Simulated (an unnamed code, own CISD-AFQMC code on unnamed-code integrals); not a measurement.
H2GeS, SMILES `[SH][GeH]` (lower singlet; H–S–Ge–H torsion 180°) (charge 0, multiplicity 1). This singlet lies 1.71 eV below the relaxed triplet at the level composite: frozen-core CCSD(T) with HF/cc-pVQZ and the correlation energy extrapolated as X^-3 from cc-pVTZ and cc-pVQZ, plus CCSDT(Q) minus CCSD(T) in cc-pVDZ // PBE0-D3(BJ)/def2-TZVP (unnamed code).

Z-matrix (Å, degrees):
```
S
H 1 1.3447
Ge 1 2.2121 2 96.57
H 3 1.5945 1 88.96 2 179.98
```
Charge 0, spin multiplicity 1.

Frozen-core energies in cc-pVDZ from the unnamed code at a geometry from PBE0-D3(BJ)/def2-TZVP; the HF reference has <S^2> = 0.00 and the T1 diagnostic is 0.014.

```json
[
 {"level": "HF", "energy (Ha)": "-2474.03514", "difference from CCSDT(Q) (mHa)": "275.50"},
 {"level": "MP2", "energy (Ha)": "-2474.26676", "difference from CCSDT(Q) (mHa)": "43.89"},
 {"level": "CCSD", "energy (Ha)": "-2474.30030", "difference from CCSDT(Q) (mHa)": "10.35"},
 {"level": "CCSD(T)", "energy (Ha)": "-2474.30912", "difference from CCSDT(Q) (mHa)": "1.53"},
 {"level": "CCSDT", "energy (Ha)": "-2474.31001", "difference from CCSDT(Q) (mHa)": "0.64"},
 {"level": "phaseless AFQMC, CISD trial (own CISD-AFQMC code on the unnamed code integrals; ±0.29 mHa)", "energy (Ha)": "-2474.31033", "difference from CCSDT(Q) (mHa)": "0.31"},
 {"level": "CCSDT(Q)", "energy (Ha)": "-2474.31064", "difference from CCSDT(Q) (mHa)": "0.00"}
]
```
